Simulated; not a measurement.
# 4-layer 2H-HfCl2 (2H stacking) in a perpendicular field, part 2 of 3

Wanted: the out-of-plane response of the 4-layer 2H-HfCl2 (2H stacking). A positive field points along +c.

Plane-wave DFT, PBE-D3(BJ), built-in PAW (set soft_1); PAW set soft_1.

So far. Step 2 (Relaxation): The lattice constant a goes from 3.561 to 3.316 Å.

### 3. Single point, field 0

A sawtooth potential applies the field, turning back in the middle of the vacuum. With the dipole correction the typed value is the field outside the slab. The induced dipole is small, so the SCF threshold is tight.

The cell differs from the one that the last finished run ended in (c 77.634 → 41.026 Å).

Input file input.yaml:

```yaml
crystal:
  lattice:
    - [3.3163126055, 0.0, 0.0]
    - [-1.6581563028, 2.8720109633, 0.0]
    - [0.0, 0.0, 41.0262776394]
  atoms:
    - { symbol: Cl, position: [0.3333333333, 0.6666666667, 0.2193715959] }
    - { symbol: Hf, position: [0.0, 0.0, 0.2616862256] }
    - { symbol: Cl, position: [0.3333333333, 0.6666666667, 0.3038859595] }
    - { symbol: Cl, position: [0.0, 0.0, 0.3784326912] }
    - { symbol: Hf, position: [0.3333333333, 0.6666666667, 0.4205963356] }
    - { symbol: Cl, position: [0.0, 0.0, 0.4627567547] }
    - { symbol: Cl, position: [0.3333333333, 0.6666666667, 0.5372432453] }
    - { symbol: Hf, position: [0.0, 0.0, 0.5794036644] }
    - { symbol: Cl, position: [0.3333333333, 0.6666666667, 0.6215673088] }
    - { symbol: Cl, position: [0.0, 0.0, 0.6961140405] }
    - { symbol: Hf, position: [0.3333333333, 0.6666666667, 0.7383137744] }
    - { symbol: Cl, position: [0.0, 0.0, 0.7806284041] }
kpoints:
  mp_grid: { grid: [18, 18, 1] }
  band_path:
    path: [[0, 0, 0], [0.5, 0, 0], [0.33333333, 0.33333333, 0], [0, 0, 0]]
    npoints: 16
hamiltonian:
  xc: pbe
  dispersion: d3bj
  pseudopotentials: { kind: paw, paw: { folder: soft_1 } }
scf:
  occupations: { method: fermi_dirac, width: 0.02585 }
  convergence: { dr2_threshold: 1.0e-10 }
efield:
  axis: 3
  dipole_correction: true
  ramp_position: 0.97
  ramp_width: 0.06
  amplitude: 0
output:
  dos: { projected: true, e_range: [-6, 5] }
  write_potential: true
  write_density: true
  volumetric_format: npy
  elf: true
```

Started as:

```bash
dft run input.yaml --threads 4 --pin off --max-ram 8192MiB --backend cpu --events-out ev --progress --plain --runs-dir out
```

Numbers of over 12 decimals in the logs are rounded to 6 here.

The log of the run:

```text
[...]
Crystal: 12 atoms, lattice volume = 390.754 Å³
Basis set: ecut = 420 eV, 7769 PW (Γ)
Bands: 96, of which v1, the nominal top of the filled ones, is band 80 counted from 1 (79 counted from 0)
Symmetry: 6 space group operations
k-points: 37 of 324 (time reversal used)
[...]
SCF iter   1: F=—  HF=-71547.356611 eV  |F-HF|=—  |Δ(HF+E_count)|=         —  Δρ=2.56e-2  dr2=4.77e0  ethr=2.91e-3  p=0.000 e·Å  D=1.96e-13 V/Å  ΔV_dip=-0.00 eV  dr2_dipole=2.98e-10  V_vac-E_F(+/−)=4.86/4.86 eV  ⟨swp⟩=1.1  Hψ=19214  notcnv=0
efield: sawtooth ramp at fractional position 0.9700 (set: `efield.ramp_position`, or a place that a band, a saddle search or an elastic batch's reference lends), width 0.0600; the density the first Hamiltonian is built on has a dipole p = 0.000 e·Å; the dipole correction subtracts the counter field D = 1.96e-13 V/Å, which shifts the + side's vacuum level by -0.00 eV against the − side's; the planar-averaged density in the ramp window peaks in size at 4.5e-6 e/Å³
[...]
SCF iter   2: F=—  HF=-71546.359544 eV  |F-HF|=—  |Δ(HF+E_count)|=   9.97e-1  Δρ=1.35e-2  dr2=1.01e0  ethr=2.91e-3  p=0.000 e·Å  D=4.17e-6 V/Å  ΔV_dip=-0.00 eV  dr2_dipole=4.67e-9  V_vac-E_F(+/−)=4.10/4.10 eV  ⟨swp⟩=2.1  Hψ=5124  notcnv=0
[...]
SCF iter  14: F=-71546.154948 eV  HF=-71546.154948 eV  |F-HF|=5.82e-11  |Δ(HF+E_count)|=  1.16e-10  Δρ=4.42e-8  dr2=1.12e-11  ethr=1.00e-12  p=0.000 e·Å  D=2.45e-9 V/Å  ΔV_dip=-0.00 eV  dr2_dipole=1.43e-16  V_vac-E_F(+/−)=3.29/3.29 eV  ⟨swp⟩=3.9  Hψ=9319  notcnv=0
SCF 1 converged in 14 iterations: F = -71546.154948 eV  dr2 = 1.12e-11
[...]
NSCF: frozen V_eff on 49 k-points
efield: sawtooth ramp at fractional position 0.9700 (kept from the solve that this one continues, or follows in the run), width 0.0600; the density the first Hamiltonian is built on has a dipole p = 0.000 e·Å; the dipole correction subtracts the counter field D = 2.45e-9 V/Å, which shifts the + side's vacuum level by -0.00 eV against the − side's; the planar-averaged density in the ramp window peaks in size at 4.4e-6 e/Å³
WARN: The output density's exchange-correlation potential varies sharply where the density is thin. Do not read a vacuum level from v_tot or v_xc, or from such a field of the output density. On a cell that repeats whose density bears no net charge and no dipole along the vacuum's axis use v_es (v_loc + v_h of the components); under efield.dipole_correction with no amplitude use v_es + v_field, which holds any externa [...]
SCF converged after 14 iterations
Free energy (F): -71546.154948 eV
[...]
Internal energy: -71546.154948 eV  (E = F + TS)
E sigma→0 (E₀):  -71546.154948 eV
Fermi energy:    6.356011 eV
Dipole field:    D = -0.000000 V/Å  (p = -0.000000 e·Å, saw-weighted, corrected)
Work function:   Φ+ = 3.2896 eV   Φ− = 3.2896 eV
Levels:          The Fermi level and band energies are counted from a zero that moves with the ramp; work functions are not
[...]
--- Band table (eV; the first three rows and the last of 37) ---
  k-point 0: bands = [... 76 lower, 4.8548, 5.0003, 5.1935, 5.3482, 7.2730, 7.2730, 7.2910, 7.2910, ... 12 higher]
  k-point 1: bands = [... 76 lower, 4.8866, 5.0182, 5.1924, 5.3311, 7.2240, 7.2291, 7.2414, 7.2534, ... 12 higher]
  k-point 2: bands = [... 76 lower, 4.9633, 5.0551, 5.1740, 5.2655, 7.0534, 7.0768, 7.1253, 7.1736, ... 12 higher]
  k-point 36: bands = [... 76 lower, 5.8996, 5.9220, 5.9511, 5.9758, 8.0236, 8.1971, 8.4304, 8.5945, ... 12 higher]
```

Run time: 58 s. Hardware: 4 threads of Intel Xeon Platinum 8488C (Sapphire Rapids), shared host; peak memory 2.2 GiB; 3.8 min of CPU time.

This step gave:

- dipole along the normal: -1.95e-8 e·Å
- gap along the path: 0.7748 eV
- smallest direct gap along the path: 1.672 eV
- ionisation energy, upper face: 3.670 eV
- electron affinity, upper face: 2.895 eV
- gap, the smaller of path and mesh: 0.7748 eV

Running mean over a fixed 2.7 Å (it still follows the layers) of the planar mean; the ramp of the sawtooth is left out. The electron's electrostatic potential energy less the Fermi level by z:

| z (Å) | electron's electrostatic potential energy less the Fermi level (eV) |
| --- | --- |
| 4 | 3.29 |
| 5 | 3.29 |
| 6 | 3.27 |
| 7 | 2.70 |
| 8 | -1.26 |
| 9 | -5.26 |
| 10 | -9.25 |
| 11 | -8.97 |
| 12 | -7.70 |
| 13 | -3.14 |
| 14 | -1.09 |
| 15 | -3.17 |
| 16 | -7.73 |
| 17 | -8.97 |
| 18 | -9.26 |
| 19 | -5.25 |
| 20 | -1.76 |
| 21 | -1.69 |
| 22 | -5.12 |
| 23 | -9.24 |
| 24 | -8.95 |
| 25 | -7.85 |
| 26 | -3.25 |
| 27 | -1.10 |
| 28 | -3.06 |
| 29 | -7.57 |
| 30 | -9.00 |
| 31 | -9.26 |
| 32 | -5.39 |
| 33 | -1.37 |
| 34 | 2.63 |
| 35 | 3.27 |
| 36 | 3.29 |
| 37 | 3.29 |

The density of states has structure finer than the step of the table below, so its rows give means over 0.2 eV, whole bins alone (the curve runs from -6 to 1.69 eV). Peaks (eV: height): -5.94: 27.3, -5.12: 20.8, -1.29: 22.3, 0.73: 8.09, 0.81: 10.1.

The density of states by energy, zero at the Fermi level of the run, which the smearing sets inside the gap; means over each step:

| energy (eV) | density of states (states/eV a cell) |
| --- | --- |
| -5.8 | 22.2 |
| -5.6 | 15.8 |
| -5.4 | 15.2 |
| -5.2 | 19.2 |
| -5.0 | 7.42 |
| -4.8 | 1.07 |
| -4.6 | 0 |
| -4.4 | 0 |
| -4.2 | 0 |
| -4.0 | 0 |
| -3.8 | 0 |
| -3.6 | 0 |
| -3.4 | 0 |
| -3.2 | 0 |
| -3.0 | 0 |
| -2.8 | 0 |
| -2.6 | 0 |
| -2.4 | 0 |
| -2.2 | 0 |
| -2.0 | 0 |
| -1.8 | 2.41 |
| -1.6 | 7.77 |
| -1.4 | 14.2 |
| -1.2 | 8.57 |
| -1.0 | 3.22 |
| -0.8 | 2.05 |
| -0.6 | 1.57 |
| -0.4 | 0.312 |
| -0.2 | 0 |
| 0.0 | 0 |
| 0.2 | 0 |
| 0.4 | 0.596 |
| 0.6 | 3.85 |
| 0.8 | 6.74 |
| 1.0 | 4.96 |
| 1.2 | 4.89 |
| 1.4 | 4.71 |

Projected DOS per atom over height of the atomic layer and energy from the Fermi level. Layers: Cl Hf Cl Cl Hf Cl Cl Hf Cl Cl Hf Cl from below.

Values in states/eV, 22 rows by 12 columns, each cell a mean:
```
0.10 0.99 0.09 0.11 1.06 0.11 0.11 1.06 0.11 0.09 0.99 0.10
0.10 0.92 0.10 0.10 0.96 0.10 0.10 0.96 0.10 0.10 0.92 0.10
0.14 1.03 0.13 0.13 1.03 0.13 0.13 1.03 0.13 0.13 1.03 0.14
0.07 0.48 0.07 0.06 0.42 0.06 0.06 0.42 0.06 0.07 0.48 0.07
0.00 0.00 0.00 0.00 0.00 0.00 0.00 0.00 0.00 0.00 0.00 0.00
0.00 0.00 0.00 0.00 0.00 0.00 0.00 0.00 0.00 0.00 0.00 0.00
0.01 0.26 0.01 0.01 0.26 0.01 0.01 0.26 0.01 0.01 0.26 0.01
0.03 0.54 0.03 0.04 0.59 0.04 0.04 0.59 0.04 0.03 0.54 0.03
0.18 2.36 0.18 0.17 2.31 0.17 0.17 2.31 0.17 0.18 2.36 0.18
0.11 1.56 0.11 0.11 1.51 0.11 0.11 1.51 0.11 0.11 1.56 0.11
0.00 0.05 0.00 0.01 0.10 0.01 0.01 0.10 0.01 0.00 0.05 0.00
0.00 0.00 0.00 0.00 0.00 0.00 0.00 0.00 0.00 0.00 0.00 0.00
0.00 0.00 0.00 0.00 0.00 0.00 0.00 0.00 0.00 0.00 0.00 0.00
0.00 0.00 0.00 0.00 0.00 0.00 0.00 0.00 0.00 0.00 0.00 0.00
0.00 0.00 0.00 0.00 0.00 0.00 0.00 0.00 0.00 0.00 0.00 0.00
0.00 0.00 0.00 0.00 0.00 0.00 0.00 0.00 0.00 0.00 0.00 0.00
0.00 0.00 0.00 0.00 0.00 0.00 0.00 0.00 0.00 0.00 0.00 0.00
0.00 0.00 0.00 0.00 0.00 0.00 0.00 0.00 0.00 0.00 0.00 0.00
0.17 0.03 0.12 0.12 0.03 0.12 0.12 0.03 0.12 0.12 0.03 0.17
1.73 0.32 1.61 1.60 0.32 1.59 1.59 0.32 1.60 1.61 0.32 1.73
1.67 0.27 1.74 1.84 0.28 1.85 1.85 0.28 1.84 1.74 0.27 1.67
2.44 0.51 2.65 2.53 0.54 2.50 2.50 0.54 2.53 2.65 0.51 2.44
```
Columns: height of the atomic layer (Å) from 9 to 32.0 (not evenly spaced); rows upwards: energy from the Fermi level (eV) from -5.96 to 1.69.

Electronic bands along the path, in eV, zero at the Fermi level of the run, which the smearing sets inside the gap:

| point | band 77 | band 78 | band 79 | band 80 | band 81 | band 82 | band 83 | band 84 |
| --- | --- | --- | --- | --- | --- | --- | --- | --- |
| Γ | -1.50 | -1.36 | -1.16 | -1.01 | 0.92 | 0.92 | 0.94 | 0.94 |
| halfway | -1.51 | -1.47 | -1.43 | -1.40 | 0.73 | 0.84 | 1.00 | 1.17 |
| M | -1.85 | -1.79 | -1.72 | -1.67 | 1.89 | 1.98 | 2.13 | 2.22 |
| halfway | -1.24 | -1.19 | -1.13 | -1.09 | 2.04 | 2.13 | 2.25 | 2.35 |
| K | -0.46 | -0.43 | -0.40 | -0.38 | 1.67 | 1.84 | 2.07 | 2.24 |
| halfway | -1.36 | -1.34 | -1.31 | -1.28 | 0.50 | 0.62 | 0.80 | 0.98 |
| Γ | -1.50 | -1.36 | -1.16 | -1.01 | 0.92 | 0.92 | 0.94 | 0.94 |

ELF in the ca plane at fractional y = 0.667, with atoms of Cl and Hf within 0.2 Å of it. It is the smooth field of the valence electrons, not physical close to the nuclei.

Ten even steps from '0' (0.00) to '9' (0.88), each cell a mean:
```
00000000000000000112320133112321001578874222
00000000000000000001110143101110001588875333
00000000000000001356651122125664200378863122
00000000000000025799995211269999610135531355
00000000000000147998898411489889940001213799
00000000000000258996378511587369950000115999
00000000000000148997588411588579950001114899
00000000000000136899997311379999820023321577
00000000000000013578873122137887400257752133
```
Columns run along c (16.0 Å, from fractional 0.05 to 0.44 of the cell), rows up along a (3.3 Å). Atoms in or near the plane, at fractional coordinates: Cl at (0.22, 0.33), Cl at (0.30, 0.33), Hf at (0.42, 0.33).

Electrostatic potential energy in the ca plane at fractional y = 0.667, with atoms of Cl and Hf within 0.2 Å of it. With pseudopotentials it is smooth inside the atoms' cores, unlike the true potential.

Ten even steps from '0' (-35 eV) to '9' (10 eV), each cell a mean:
```
99999999999999999999988655789999999998788888
99999999999999999999998655689999999988788888
99999999999999999999888766788899999998888877
99999999999999999985568888886558999999987533
99999999999999999840027888861004899999985211
99999999999999999710005899850001799999974133
99999999999999999820006888850002899999974122
99999999999999999962247888874226999999986311
99999999999999999998888777788889999999888766
```
Columns run along c (16.0 Å, from fractional 0.05 to 0.44 of the cell; values clipped at the 3rd and 97th percentile), rows up along a (3.3 Å). Atoms in or near the plane, at fractional coordinates: Cl at (0.22, 0.33), Cl at (0.30, 0.33), Hf at (0.42, 0.33).

Valence density in the ca plane at fractional y = 0.667, with atoms of Cl and Hf within 0.2 Å of it. It is the smooth field of the valence electrons, not physical close to the nuclei.

Values in e/Å³, 5 rows by 16 columns, each cell a mean:
```
 0  0  0  0  0  0  0  0  0  0  0  0  0  0  0  0
 0  0  0  0  0  0  0  0  0  0  0  0  0  0  0  0
 0  0  0  0  0  0  1  1  0  0  1  1  0  0  0 13
 0  0  0  0  0  0  1  1  0  0  1  1  0  0  1 24
 0  0  0  0  0  0  0  1  0  0  1  0  0  0  0  2
```
Columns run along c (16.0 Å, from fractional 0.05 to 0.44 of the cell), rows up along a (3.3 Å). Atoms in or near the plane, at fractional coordinates: Cl at (0.22, 0.33), Cl at (0.30, 0.33), Hf at (0.42, 0.33).

The gap is 0.77 eV, with the valence edge 3.67 eV and the conduction edge 2.90 eV under the upper vacuum level. Spin-orbit coupling, left out in this run, matters for the bands of elements this heavy.

### 4. Single point, field 0.1 V/Å

input.yaml, as its differences from that of step 3:

```diff
@@ -33,7 +33,6 @@
   dipole_correction: true
-  ramp_position: 0.97
-  ramp_width: 0.06
-  amplitude: 0
+  ramp_position: 0.9634
+  ramp_width: 0.0731
+  amplitude: 0.1
 output:
-  dos: { projected: true, e_range: [-6, 5] }
   write_potential: true
@@ -41,2 +40 @@
   volumetric_format: npy
-  elf: true
```

The log of the run:

```text
[...]
Crystal: 12 atoms, lattice volume = 390.754 Å³
Basis set: ecut = 420 eV, 7769 PW (Γ)
Bands: 96, of which v1, the nominal top of the filled ones, is band 80 counted from 1 (79 counted from 0)
Symmetry: 6 space group operations
k-points: 37 of 324 (time reversal used)
[...]
k-point 0: bands = [... 76 lower, 4.7335, 5.0067, 5.2144, 5.4415, 7.0565, 7.0565, 7.2257, 7.2257, ... 12 higher]
  k-point 1: bands = [... 76 lower, 4.7587, 5.0207, 5.2164, 5.4317, 6.9877, 7.1030, 7.1608, 7.2722, ... 12 higher]
  k-point 2: bands = [... 76 lower, 4.8121, 5.0400, 5.2106, 5.3943, 6.8416, 7.0390, 7.2010, 7.2469, ... 12 higher]
  k-point 36: bands = [... 76 lower, 5.6915, 5.8550, 6.0169, 6.1843, 7.9282, 8.1953, 8.3601, 8.4406, ... 12 higher]
[key lines of the parts left out:]
SCF converged after 14 iterations
Free energy (F): -71546.160109 eV
Fermi energy:    6.386046 eV
Dipole field:    D = 0.047815 V/Å  (p = 0.103255 e·Å, saw-weighted, corrected)
```

Run time: 58 s. Hardware: 4 threads; peak memory 1.9 GiB.

The dipole is 0.103 e·Å, and the gap 0.432 eV.

### 5. Single point, field -0.1 V/Å

input.yaml, as its differences from that of step 4:

```diff
@@ -35,3 +35,3 @@
   ramp_width: 0.0731
-  amplitude: 0.1
+  amplitude: -0.1
 output:
```

The log of the run:

```text
[...]
Crystal: 12 atoms, lattice volume = 390.754 Å³
Basis set: ecut = 420 eV, 7769 PW (Γ)
Bands: 96, of which v1, the nominal top of the filled ones, is band 80 counted from 1 (79 counted from 0)
Symmetry: 6 space group operations
k-points: 37 of 324 (time reversal used)
[...]
k-point 0: bands = [... 76 lower, 4.7332, 5.0065, 5.2141, 5.4413, 7.0563, 7.0563, 7.2255, 7.2255, ... 12 higher]
  k-point 1: bands = [... 76 lower, 4.7585, 5.0205, 5.2162, 5.4315, 6.9875, 7.1028, 7.1606, 7.2720, ... 12 higher]
  k-point 2: bands = [... 76 lower, 4.8119, 5.0398, 5.2104, 5.3941, 6.8414, 7.0388, 7.2008, 7.2467, ... 12 higher]
  k-point 36: bands = [... 76 lower, 5.6913, 5.8548, 6.0167, 6.1840, 7.9280, 8.1951, 8.3599, 8.4404, ... 12 higher]
[key lines of the parts left out:]
SCF converged after 14 iterations
Free energy (F): -71546.160109 eV
Fermi energy:    6.385832 eV
Dipole field:    D = -0.047815 V/Å  (p = -0.103254 e·Å, saw-weighted, corrected)
```

The job ended after 58 s (4 threads; peak memory 2 GiB).

The dipole is -0.103 e·Å, and the gap 0.432 eV.

### 6. Atoms held, field 0.2 V/Å

input.yaml, as its differences from that of step 5:

```diff
@@ -35,3 +35,3 @@
   ramp_width: 0.0731
-  amplitude: -0.1
+  amplitude: 0.2
 output:
```

The log of the run:

```text
[...]
Crystal: 12 atoms, lattice volume = 390.754 Å³
Basis set: ecut = 420 eV, 7769 PW (Γ)
Bands: 96, of which v1, the nominal top of the filled ones, is band 80 counted from 1 (79 counted from 0)
Symmetry: 6 space group operations
k-points: 37 of 324 (time reversal used)
[...]
k-point 0: bands = [... 76 lower, 4.5934, 4.9757, 5.2602, 5.5645, 6.8914, 6.8914, 7.1740, 7.1740, ... 12 higher]
  k-point 1: bands = [... 76 lower, 4.6154, 4.9854, 5.2646, 5.5598, 6.8211, 6.9380, 7.1088, 7.2204, ... 12 higher]
  k-point 2: bands = [... 76 lower, 4.6592, 4.9939, 5.2639, 5.5376, 6.6755, 6.9875, 7.0822, 7.2558, ... 12 higher]
  k-point 36: bands = [... 76 lower, 5.5271, 5.8031, 6.0710, 6.3436, 7.8043, 8.1668, 8.1943, 8.4517, ... 12 higher]
[key lines of the parts left out:]
SCF converged after 15 iterations
Free energy (F): -71546.175835 eV
Fermi energy:    6.389872 eV
Dipole field:    D = 0.099608 V/Å  (p = 0.215098 e·Å, saw-weighted, corrected)
```

Wall time 59 s (4 threads); peak memory 2 GiB; 3.9 min of CPU time.

The dipole is 0.215 e·Å, and the gap 0.127 eV.

[end of part 2 of 3]

[Logs are printed without paths, hosts, clocks, repeated set-up lines and the standing remarks that a program may print on its own settings, such as how far it seeks lower states.]

[Hosts, paths, dates, database ids (printed as entryN), source tags and the programs' standing remarks are cut or masked in the printed files.]

[Maps of the electrostatic potential energy from the program leave out the sawtooth potential of an applied field or a dipole correction, so their vacuum need not be flat; planar profiles and work functions include it.]
